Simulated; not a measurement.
A thermal frame of GaN (zinc blende; a metastable form), cell Ga32N32, started from the crystal [in the run: it stayed crystalline]. All values below come from PBEsol (plane waves, PAW).

```yaml
plane_wave_cutoff: 420 eV
k-points: Γ only
spin: not polarised; no spin-orbit coupling
```

A check of the k-sampling: on the last frame of the same run a denser mesh moved the PBEsol forces by 0.014 eV/Å rms, the static pressure by 0.27 GPa and the free energy by -34 meV/atom.

```xyz
64
Lattice="9.0100 0.0000 0.0000 0.0000 9.0100 0.0000 0.0000 0.0000 9.0100" Properties=species:S:1:pos:R:3:forces:R:3 pbc="T T T"
Ga    0.1052    0.0711    0.2387   0.170  -0.162  -0.100
N     1.1663    1.1254    3.5593  -0.361   0.669   0.525
Ga   -0.0268    2.2970    2.4922   1.227   0.422   0.642
N     1.1861    3.4227    1.3454  -0.316   0.467   1.196
Ga    2.2713   -0.0227    2.4877   0.264  -0.070  -0.316
N     3.4496    0.9949    1.3595  -0.340   2.413   0.147
Ga    2.2944    2.3587    0.2516   0.836  -1.102  -0.352
N     3.4988    3.4718    3.6805  -0.803  -0.635  -1.080
Ga    0.0549    0.0646    4.7652  -1.030   0.617   0.005
N     1.2493    1.1932    8.0615  -0.233   0.008   0.632
Ga    0.1191    2.4110    7.0237  -0.178  -0.453  -0.613
N     1.1859    3.5134    5.7713  -0.060   0.029   1.184
Ga    2.2812   -0.0473    6.9313   0.639   0.950   0.524
N     3.3948    1.1836    5.7595   0.010   0.003   1.603
Ga    2.2450    2.3549    4.6822   0.588  -0.494   0.166
N     3.3821    3.5837    8.1259   0.580  -1.554   0.224
Ga    0.0345    4.5800    0.2698   1.199   0.367  -0.565
N     1.1552    5.6895    3.6512   0.384   0.994  -1.057
Ga   -0.0754    6.8674    2.5396   0.984  -0.553  -0.235
N     1.1542    7.8120    1.3803  -0.774   1.824   0.619
Ga    2.3475    4.5776    2.5221  -0.034   0.137  -0.213
N     3.4740    5.7704    1.4164   0.488  -1.335   0.131
Ga    2.2806    6.7484    0.3384   0.561   0.543  -0.897
N     3.4357    7.9202    3.6362   0.436   0.410   0.025
Ga    0.0313    4.6094    4.6555   0.273  -0.132   1.680
N     1.1680    5.7878    8.1676  -0.218  -1.476  -0.701
Ga    0.0201    6.8081    6.9942   0.064  -0.399   0.664
N     1.0771    7.8886    5.8860   1.034   0.393  -1.048
Ga    2.3353    4.6894    6.9691  -1.362  -0.608   0.237
N     3.4728    5.7229    5.8946  -0.202   0.708  -0.400
Ga    2.2913    6.8640    4.7312   0.084  -0.866   0.423
N     3.3911    7.8554    8.1379   0.331   0.554  -0.438
Ga    4.5707    0.0024    0.1763  -0.242   0.790  -0.383
N     5.7468    1.2187    3.6093  -0.816  -0.098   0.450
Ga    4.5667    2.2618    2.4986  -0.408   0.300  -0.418
N     5.6793    3.4865    1.4088   0.291  -0.394  -0.261
Ga    6.7302    0.0405    2.5112   0.279   0.929  -1.642
N     7.9795    1.2063    1.3627  -0.726  -0.714  -0.125
Ga    6.9384    2.4381    0.2953  -1.414  -0.879  -0.176
N     7.8982    3.4857    3.6950   0.630  -0.900  -1.376
Ga    4.5762    0.0767    4.7538   0.069  -0.166  -0.110
N     5.7763    1.2885    8.1969  -1.011  -1.012  -0.207
Ga    4.5280    2.2849    7.0798  -0.224   0.166  -0.524
N     5.7074    3.3572    5.9599  -1.133   1.192  -0.406
Ga    6.8390    0.0960    7.0316  -0.202   0.315  -0.180
N     7.9672    1.2391    5.9589   0.027   0.021  -1.226
Ga    6.7676    2.4093    4.7465   0.720  -1.722   0.822
N     7.9544    3.5218    8.1315   0.357  -0.043  -0.438
Ga    4.6080    4.5882    0.2128  -0.505   0.183   1.060
N     5.7422    5.6031    3.7362  -0.321   1.441  -0.986
Ga    4.6453    6.8659    2.5289  -0.426  -0.949   0.088
N     5.6557    7.9572    1.2858   1.311  -0.881   0.852
Ga    6.8501    4.5704    2.5469  -0.833   0.386  -0.692
N     7.9757    5.6740    1.3613  -1.265   0.456   0.599
Ga    6.8528    6.8035    0.1551   0.094   0.281   1.242
N     7.7671    7.9867    3.6050   1.935  -0.606   0.892
Ga    4.5455    4.5893    4.8168   0.522  -0.745   0.104
N     5.7247    5.6891    8.1042   0.614  -0.704   0.312
Ga    4.6161    6.7577    7.0883  -1.131   1.401  -1.314
N     5.6843    7.9256    5.8856  -0.116   0.705   0.800
Ga    6.8149    4.5790    6.9162   0.178  -0.491   0.932
N     7.9443    5.6906    5.8764   0.053   0.182  -0.391
Ga    6.8025    6.8324    4.8013  -0.185  -0.331  -0.086
N     7.9759    7.9565    8.1188  -0.369   0.217   0.174
```

Problem. At which temperature was this frame sampled?
A. 60 K
B. 310 K
C. 110 K
D. 180 K

Solution. B, 310 K. The rms force component is 0.74 eV/Å.
